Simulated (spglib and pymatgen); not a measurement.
PbS structure problem

This cell was written in a non-standard basis with a shifted origin.

```
PbS
1.0
    1.26652    -5.96943   -16.51750
    1.71861    -2.98472    16.51750
   -2.98513     2.98472     0.00000
Pb S
2 2
Direct
  0.07475   0.43444   0.35123
  0.60989   0.79712   0.78419
  0.57631   0.92461   0.84452
  0.10833   0.30695   0.29090
```

### Question
Find the space group, the conventional cell and the occupied Wyckoff positions.

### Answer
Monoclinic, point group 2/m, Pearson symbol mS8; the primitive cell holds 4 atoms. Sites, in one of the equivalent choices of origin:

Space group C2/m (No. 12); a = 5.970 Å, b = 5.969 Å, c = 16.566 Å, α = γ = 90.00°, β = 94.38°

```json
[
 {"atom": "Pb", "site": "4i", "symmetry": "m", "x": "0.2676", "y": "0.5000", "z": "0.0862"},
 {"atom": "S", "site": "4i", "symmetry": "m", "x": "0.2660", "y": "0.0000", "z": "0.0748"}
]
```

Coordinates from mp-726184 of the Materials Project (computed, not measured). Worked out with spglib and pymatgen to 0.01 Å.
